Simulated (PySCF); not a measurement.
A structure optimised at B3LYP-D3(BJ)/def2-SVP, used in a PySCF frequency run:

```xyz
9

Cl     2.0250    -0.4504     0.0000
Si     0.2908     0.6566     0.0000
O     -0.7485     0.2051     1.2483
C     -1.8360    -0.4311     0.6708
C     -1.8360    -0.4311    -0.6708
O     -0.7485     0.2051    -1.2483
H      0.6490     2.0822     0.0000
H     -2.5690    -0.8636     1.3494
H     -2.5690    -0.8636    -1.3494
```
Charge 0, spin multiplicity 1.

Question: Write its SMILES, formula and point group.

Answer: Cl[SiH]1OC=CO1, C2H3ClO2Si, Cs

Question: What are its rotational constants (standard atomic weights)?

Answer: 5.3137, 1.7372, 1.5574 GHz
